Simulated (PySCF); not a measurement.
Gas-phase reaction: 3 H2SiNH + C6H6 + 3 CH4 = 3 (CH3)3N + 3 Si

Energies from PySCF (xtb for GFN2), thermal terms from the rigid-rotor harmonic-oscillator model, ideal gas at 1 bar. † marks an energy on the PBE0/def2-TZVP geometry and frequencies; other levels use their own. MP2 and CCSD(T) freeze the core. Open shells (unrestricted): Si (multiplicity 3, electronic degeneracy 9); the rest are closed-shell singlets. GFN2 has no spin-polarisation term. Spin-orbit splitting is ignored; it lowers the true energy and changes the entropy of Si. H2SiNH: computed as isolated molecules; such fragments, hydroxides, amides, oligomers or adducts are transient or little studied in the gas. MP2 isn't extrapolated to the basis-set limit; its ΔH°(298 K) is 801.3 kJ in def2-SVP and 944.9 kJ in def2-TZVPP. CCSD(T) isn't extrapolated to the basis-set limit. The harmonic model lacks anharmonicity and excited electronic states, which grow with temperature; levels with a mode under 35 cm⁻¹ are left out. Internal rotation in (CH3)3N is treated as a harmonic vibration of one conformer, which makes the entropy rough. Warning, large T1 diagnostic: H2SiNH (CCSD(T)/def2-SVP†).

ΔH° and ΔS° at 298 K: CCSD(T)/def2-SVP† 736 kJ, -194 J/K; GFN2-xTB 1211 kJ, -196 J/K; M06-2X/def2-TZVP† 882 kJ, -194 J/K; MP2/def2-SVP† 801 kJ, -194 J/K; ωB97X-V/def2-TZVP† 888 kJ, -194 J/K.

With the heat capacities included, give log10 K (1 bar) at 600, 1000, 1200, 1800, 2000 K from CCSD(T)/def2-SVP†, GFN2-xTB, M06-2X/def2-TZVP†, MP2/def2-SVP†, ωB97X-V/def2-TZVP†.


```csv
T (K),CCSD(T)/def2-SVP†,GFN2-xTB,M06-2X/def2-TZVP†,MP2/def2-SVP†,ωB97X-V/def2-TZVP†
600,-74.4,-115.8,-87.0,-80.1,-87.6
1000,-48.9,-73.8,-56.4,-52.3,-56.8
1200,-42.4,-63.2,-48.8,-45.3,-49.0
1800,-31.5,-45.4,-35.7,-33.4,-35.9
2000,-29.3,-41.8,-33.1,-31.0,-33.3
```
